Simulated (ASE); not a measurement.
SiC (wurtzite; 2H polytype), cell Si48C48, begun in the crystal structure [in the run: it stayed crystalline; mean temperature 1542 K (target 1500 K); density 3.12 g/cm³, volume +3 % from the start crystal's]. 

Task: Sketch as numbers the mass-weighted velocity spectrum (vibrational or phonon density of states, unit area over THz) that the machine-learned potential CHGNet 0.3.0 in ASE gives.

Result: 
| f (THz) | total | C | Si |
|---|---|---|---|
| 0.6 | 0.000 | 0.000 | 0.000 |
| 2.3 | 0.000 | 0.000 | 0.000 |
| 4.0 | 0.021 | 0.006 | 0.015 |
| 5.8 | 0.042 | 0.011 | 0.032 |
| 7.5 | 0.079 | 0.018 | 0.061 |
| 9.2 | 0.064 | 0.012 | 0.052 |
| 10.9 | 0.033 | 0.005 | 0.028 |
| 12.6 | 0.028 | 0.003 | 0.025 |
| 14.3 | 0.033 | 0.002 | 0.031 |
| 16.0 | 0.004 | 0.002 | 0.002 |
| 17.7 | 0.024 | 0.019 | 0.005 |
| 19.4 | 0.13 | 0.10 | 0.027 |
| 21.1 | 0.084 | 0.072 | 0.012 |
| 22.8 | 0.032 | 0.027 | 0.004 |
| 24.5 | 0.003 | 0.002 | 0.001 |
| 26.2 | 0.002 | 0.001 | 0.000 |
| 27.9 | 0.001 | 0.001 | 0.000 |
| 29.6 | 0.001 | 0.001 | 0.000 |
| 31.3 | 0.001 | 0.001 | 0.000 |
| 33.0 | 0.001 | 0.001 | 0.000 |
| 34.7 | 0.000 | 0.000 | 0.000 |
| 36.4 | 0.000 | 0.000 | 0.000 |
| 38.1 | 0.001 | 0.001 | 0.000 |
| 39.8 | 0.001 | 0.001 | 0.000 |
| 41.5 | 0.001 | 0.001 | 0.000 |
Each row is the mean over a bin 1.7 THz wide; the run resolves 1.3 THz. So small a cell holds few wavevectors, so the spectrum is spikier than the bulk's.
